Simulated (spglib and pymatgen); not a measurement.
## SbRh₃ in Pm-3m

Space group Pm-3m (No. 221); a = 3.9289 Å, b = 3.9289 Å, c = 3.9289 Å, α = 90.00°, β = 90.00°, γ = 90.00°

```
atom  site  symmetry       x       y       z
----  ----  --------  ------  ------  ------
Sb      1a      m-3m  0.0000  0.0000  0.0000
Rh      3c    4/mm.m  0.0000  0.5000  0.5000
```

**Question.** Do the factor-group analysis of the Γ-point phonons.

**Answer.** Point group m-3m, 4 atoms in the primitive cell, 12 modes. Γ = 3T1u + T2u. Acoustic: T1u. IR active: 2T1u. Raman active: none. Silent: T2u. (Labels as in phonopy's character tables, standard setting.)

**Question.** Which tensor components does the point group allow?

**Answer.** 
- Point group: m-3m
- Centre of inversion: yes
- Chiral (Sohncke) group: no
- Spontaneous polarisation: forbidden
- Dielectric tensor: 1 independent; non-zero ε11, ε22, ε33
- Piezoelectric tensor: all zero
- Elastic tensor: 3 independent; non-zero C11, C12, C13, C22, C23, C33, C44, C55, C66

(Cartesian frame: a along x, b in the xy plane; Voigt indices.)

Structure: Materials Project mp-973342, relaxed with DFT. Worked out with spglib and pymatgen to 0.01 Å.
